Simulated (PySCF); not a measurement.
Gas-phase reaction: trisilylamine + 3 SiH₂ = N + 3 Si₂H₅

Computed with PySCF and rigid-rotor harmonic-oscillator thermochemistry at 1 bar. † marks an energy on the PBE0/def2-TZVP geometry and frequencies; other levels use their own. MP2 freezes the core. 6-31G* has spherical d functions here. Open shells (unrestricted): N (multiplicity 4), Si₂H₅ (multiplicity 2); the rest are closed-shell singlets. B3LYP is the form with VWN-RPA correlation. Si₂H₅: computed as isolated molecules; such fragments, hydroxides, amides, oligomers or adducts are transient or little studied in the gas. MP2 isn't extrapolated to the basis-set limit; its ΔH°(298 K) is 351.7 kJ in def2-SVP and 411.9 kJ in def2-TZVPP. The harmonic model lacks anharmonicity and excited electronic states, which grow with temperature; levels with a mode under 35 cm⁻¹ are left out. Internal rotation in trisilylamine, Si₂H₅ is treated as a harmonic vibration of one conformer, which makes the entropy rough.

ΔH° and ΔS° at 298 K: B3LYP/6-31G* 369 kJ, 38 J/K; BLYP/def2-TZVP† 429 kJ, 41 J/K; M06-2X/def2-TZVP† 441 kJ, 41 J/K; MP2/def2-SVP† 352 kJ, 41 J/K; PBE/def2-SVP 352 kJ, 34 J/K.

Q: With the heat capacities included, give log10 K (1 bar) at 600, 1200, 1400, 1600, 2000 K from B3LYP/6-31G*, BLYP/def2-TZVP†, M06-2X/def2-TZVP†, MP2/def2-SVP†, PBE/def2-SVP.

A: 
```json
[
 {"T (K)": "600", "B3LYP/6-31G*": "-29.9", "BLYP/def2-TZVP†": "-35.0", "M06-2X/def2-TZVP†": "-36.0", "MP2/def2-SVP†": "-28.3", "PBE/def2-SVP": "-28.7"},
 {"T (K)": "1200", "B3LYP/6-31G*": "-13.5", "BLYP/def2-TZVP†": "-15.9", "M06-2X/def2-TZVP†": "-16.4", "MP2/def2-SVP†": "-12.6", "PBE/def2-SVP": "-12.9"},
 {"T (K)": "1400", "B3LYP/6-31G*": "-11.1", "BLYP/def2-TZVP†": "-13.2", "M06-2X/def2-TZVP†": "-13.6", "MP2/def2-SVP†": "-10.3", "PBE/def2-SVP": "-10.6"},
 {"T (K)": "1600", "B3LYP/6-31G*": "-9.3", "BLYP/def2-TZVP†": "-11.1", "M06-2X/def2-TZVP†": "-11.5", "MP2/def2-SVP†": "-8.6", "PBE/def2-SVP": "-8.9"},
 {"T (K)": "2000", "B3LYP/6-31G*": "-6.7", "BLYP/def2-TZVP†": "-8.1", "M06-2X/def2-TZVP†": "-8.4", "MP2/def2-SVP†": "-6.1", "PBE/def2-SVP": "-6.5"}
]
```
